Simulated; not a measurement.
SiC (zinc blende, 3C), cut as (100) film, 9 layers, 2x1 monohydride, C-ended, biaxial strain +1 %. Cell contents Si16C20H8; atoms relaxed. k-points: Γ-centred 4×4×1 mesh; occupations: Fermi-Dirac, 0.020 eV; spin polarisation not allowed. Scalar-relativistic, no spin-orbit coupling.

 The relaxation kept the symmetry of its start, so a lower minimum of less symmetry isn't excluded. The in-plane lattice is held at the strain named.

Problem. Give the electronic structure (gap or metallic character, levels against vacuum) and energy at the level PBE.

Solution. 
* **electronic character**: not metallic
* **Kohn-Sham band gap**: 1.12 eV
* **character of the gap on the mesh and a band path of the cell's zone**: indirect
* **k-point of the valence-band top (reciprocal lattice units)**: (0.000, 0.500, 0.000)
* **k-point of the conduction-band bottom (reciprocal lattice units)**: (0.000, 0.000, 0.000)
* **depth of the highest filled level under the vacuum level**: 3.72 eV
* **depth of the lowest empty level under the vacuum level**: 2.61 eV
* **weight of the highest filled level on the outer atoms and the ending**: 0.64
* **weight of the lowest empty level on the outer atoms and the ending**: 0.08
* **electron mass at the zone centre**: 0.25 mₑ along the first reciprocal vector, 0.25 mₑ along the second reciprocal vector
* **excess energy per atom over the reference cells C2 and CSi and H2 (static energies, no zero-point motion, carbon counted as diamond, the carbon-rich limit)**: 0.082 eV/atom
* **excess energy per area of one face**: 0.74 J/m²
* **change of bonding against the cut**: none
* **number of neighbours within 2.248 Å (ending not counted)**: 3 for 8 atoms, 4 for 28 atoms
* **mean C-C distance (least to greatest)**: 1.636 Å (1.636 to 1.636)
* **mean C-Si distance (least to greatest)**: 1.915 Å (1.852 to 1.967)
